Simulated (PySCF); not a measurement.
Gas-phase reaction: SnO + 6 H = SnH4 + H2O

Computed with PySCF and rigid-rotor harmonic-oscillator thermochemistry at 1 bar. † marks an energy on the PBE0/def2-TZVP geometry and frequencies. MP2 and CCSD(T) freeze the core. Open shells (unrestricted): H (multiplicity 2); the rest are closed-shell singlets. B3LYP is the form with VWN-RPA correlation. Sn: scalar-relativistic def2 core potential, no spin-orbit coupling. MP2 isn't extrapolated to the basis-set limit; its ΔH°(298 K) is -1266.4 kJ in def2-SVP and -1308.1 kJ in def2-TZVPP. CCSD(T) isn't extrapolated to the basis-set limit; its ΔH°(298 K) is -1356.4 kJ in def2-SVP and -1411.2 kJ in def2-TZVPP. The harmonic model lacks anharmonicity and excited electronic states, which grow with temperature; levels with a mode under 35 cm⁻¹ are left out. Warning, large T1 diagnostic: SnO (CCSD(T)/def2-SVP†).

ΔH° and ΔS° at 298 K: B3LYP/def2-TZVP† -1400 kJ, -503 J/K; CCSD(T)/def2-SVP† -1356 kJ, -503 J/K; MP2/def2-TZVPP† -1308 kJ, -503 J/K.

**Question.** With the heat capacities included, give log10 K (1 bar) at 800, 1200, 1600, 1800, 2000 K from B3LYP/def2-TZVP†, CCSD(T)/def2-SVP†, MP2/def2-TZVPP†.

**Answer.** 
```json
[
 {"T (K)": "800", "B3LYP/def2-TZVP†": "64.0", "CCSD(T)/def2-SVP†": "61.1", "MP2/def2-TZVPP†": "58.0"},
 {"T (K)": "1200", "B3LYP/def2-TZVP†": "32.8", "CCSD(T)/def2-SVP†": "30.9", "MP2/def2-TZVPP†": "28.8"},
 {"T (K)": "1600", "B3LYP/def2-TZVP†": "17.1", "CCSD(T)/def2-SVP†": "15.6", "MP2/def2-TZVPP†": "14.1"},
 {"T (K)": "1800", "B3LYP/def2-TZVP†": "11.8", "CCSD(T)/def2-SVP†": "10.5", "MP2/def2-TZVPP†": "9.1"},
 {"T (K)": "2000", "B3LYP/def2-TZVP†": "7.6", "CCSD(T)/def2-SVP†": "6.5", "MP2/def2-TZVPP†": "5.2"}
]
```
